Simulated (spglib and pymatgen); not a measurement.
Space group Cmc2₁ (No. 36); a = 4.375 Å, b = 14.049 Å, c = 5.594 Å, α = β = γ = 90.00°

| atom | site | symmetry | x | y | z |
|---|---|---|---|---|---|
| Ba | 4a | m.. | 0.0000 | 0.1365 | 0.5245 |
| Co | 4a | m.. | 0.0000 | 0.4071 | 0.4984 |
| F | 4a | m.. | 0.0000 | 0.0767 | 0.0047 |
| F | 4a | m.. | 0.0000 | 0.4814 | 0.2053 |
| F | 4a | m.. | 0.0000 | 0.3013 | 0.2819 |
| F | 4a | m.. | 0.0000 | 0.6748 | 0.2675 |

### Question
Compute the powder pattern for neutron radiation (λ = 1.5401 Å).

### Answer
Simulated powder pattern, neutron, λ = 1.5401 Å (kinematic, ideal powder, no thermal factors, coherent scattering alone; the 30 strongest lines at most, above 1 %, up to 2θ = 90°):

| 2θ (°) | d (Å) | I/Imax (%) | hkl |
|---|---|---|---|
| 30.01 | 2.975 | 17 | (041) |
| 34.48 | 2.599 | 15 | (022) |
| 38.02 | 2.364 | 63 | (150) |
| 38.70 | 2.324 | 83 | (112) |
| 41.22 | 2.188 | 100 | (200)+(042) |
| 41.42 | 2.178 | 41 | (151) |
| 42.91 | 2.105 | 36 | (132) |
| 50.49 | 1.806 | 20 | (152) |
| 50.80 | 1.795 | 31 | (062) |
| 51.82 | 1.762 | 13 | (241) |
| 54.72 | 1.675 | 13 | (081) |
| 54.79 | 1.674 | 14 | (222) |
| 55.75 | 1.647 | 14 | (043) |
| 59.70 | 1.547 | 27 | (242) |
| 60.13 | 1.537 | 11 | (261) |
| 66.82 | 1.398 | 22 | (004) |
| 67.40 | 1.388 | 41 | (262) |
| 68.82 | 1.363 | 18 | (0 10 1) |
| 70.75 | 1.330 | 18 | (281) |
| 71.64 | 1.316 | 20 | (243) |
| 73.01 | 1.294 | 22 | (350) |
| 73.45 | 1.288 | 30 | (312) |
| 75.27 | 1.261 | 16 | (351) |
| 76.30 | 1.247 | 15 | (332) |
| 79.55 | 1.204 | 22 | (154) |
| 80.03 | 1.198 | 23 | (1 11 1) |
| 81.62 | 1.178 | 35 | (204) |
| 83.49 | 1.157 | 29 | (2 10 1) |
| 83.67 | 1.155 | 23 | (193) |
| 89.49 | 1.094 | 25 | (400) |

Structure: Materials Project mp-556101, relaxed with DFT. Analysis: spglib and pymatgen, 0.01 Å.
